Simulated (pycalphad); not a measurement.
Effect of Nb content in Ti-Nb

Source of the numbers: pycalphad with the COST 507 light-alloy database (1999); pressure 1 atm. The database dates from 1999; later assessments differ in places, in temperatures and in the compounds included. Amounts are mole fractions of atoms. Kinetics are ignored, which matters at the lower temperatures.

```csv
alloy,liquidus (°C),first solid,solidus (°C),phases at 577 °C
Ti-0.8312Nb (wt.%),1668,bcc,1668,hcp 1.00
Ti-1.656Nb (wt.%),1669,bcc,1669,hcp 1.00
Ti-2.455Nb (wt.%),1670,bcc,1670,hcp 1.00
Ti-3.266Nb (wt.%),1671,bcc,1670,hcp 1.00
Ti-9.498Nb (wt.%),1681,bcc,1678,"hcp 0.93, bcc 0.07"
Ti-12.47Nb (wt.%),1688,bcc,1683,"hcp 0.90, bcc 0.10"
```
